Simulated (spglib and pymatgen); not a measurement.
```yaml
crystal:
  lattice:
    - [3.18489, 0.00000, 0.00000]
    - [-1.59245, 2.75820, 0.00000]
    - [0.00000, 0.00000, 21.61408]
  atoms:
    - { symbol: Mo, position: [0.33333, 0.66667, 0.15108] }
    - { symbol: W, position: [0.66667, 0.33333, 0.45079] }
    - { symbol: S, position: [0.33333, 0.66667, 0.52290] }
    - { symbol: S, position: [0.66667, 0.33333, 0.07936] }
    - { symbol: S, position: [0.66667, 0.33333, 0.22283] }
    - { symbol: S, position: [0.33333, 0.66667, 0.37864] }
```

Compute the reciprocal basis b1, b2, b3 (a_i·b_j = 2π δ_ij).

rows in 1/Å:
```
1.9728  1.1390  0.0000
0.0000  2.2780  0.0000
0.0000  0.0000  0.2907
```

Zone volume 1.306 Å⁻³.

Reduce the Γ-centred 18×18×1 Monkhorst–Pack mesh by symmetry and time reversal: how many points are left?

37 of 324.

Structure: Materials Project mp-1023954, relaxed with DFT. Analysis: spglib and pymatgen, 0.01 Å.
